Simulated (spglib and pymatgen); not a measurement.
**Ti5Ge4: a form to analyse**

Space group Pnma (No. 62); a = 6.654 Å, b = 12.793 Å, c = 6.758 Å, α = 90.00°, β = 90.00°, γ = 90.00°

```tsv
atom	site	symmetry	x	y	z
Ti	4c	.m.	0.1736	0.2500	0.5034
Ti	8d	1	0.1492	0.6257	0.3340
Ti	8d	1	0.0142	0.0938	0.1781
Ge	4c	.m.	0.3177	0.2500	0.1516
Ge	4c	.m.	0.0467	0.2500	0.8891
Ge	8d	1	0.1930	0.0397	0.5371
```

**Question.** Which lines does a powder of this crystal give with Co Kα radiation (λ = 1.79026 Å)?

**Answer.** Simulated powder pattern, Co Kα, λ = 1.79026 Å (kinematic, ideal powder, no thermal factors, no anomalous dispersion; the 30 strongest lines at most, above 1 %, up to 2θ = 90°):

| 2θ (°) | I/Imax (%) | hkl |
|---|---|---|
| 27.18 | 13 | (121) |
| 32.51 | 14 | (040) |
| 32.80 | 24 | (131) |
| 38.65 | 9.2 | (221) |
| 42.66 | 100 | (132) |
| 42.94 | 77 | (231) |
| 44.37 | 19 | (202) |
| 45.16 | 22 | (212) |
| 45.33 | 33 | (042) |
| 45.69 | 11 | (240) |
| 46.85 | 31 | (151) |
| 47.49 | 19 | (222) |
| 48.18 | 28 | (142) |
| 48.43 | 43 | (241) |
| 49.61 | 7.0 | (103) |
| 49.65 | 24 | (060) |
| 50.27 | 72 | (301) |
| 50.34 | 52 | (113) |
| 52.38 | 19 | (250) |
| 54.64 | 9.4 | (152) |
| 61.15 | 11 | (341) |
| 61.96 | 8.9 | (252) |
| 63.32 | 21 | (171) |
| 66.22 | 16 | (153) |
| 66.46 | 6.8 | (024) |
| 68.70 | 10 | (124) |
| 72.68 | 8.5 | (431) |
| 73.34 | 9.0 | (361) |
| 78.36 | 7.6 | (343) |
| 87.95 | 7.5 | (452) |

Coordinates from mp-1198692 of the Materials Project (computed, not measured). Analysis: spglib and pymatgen, 0.01 Å.
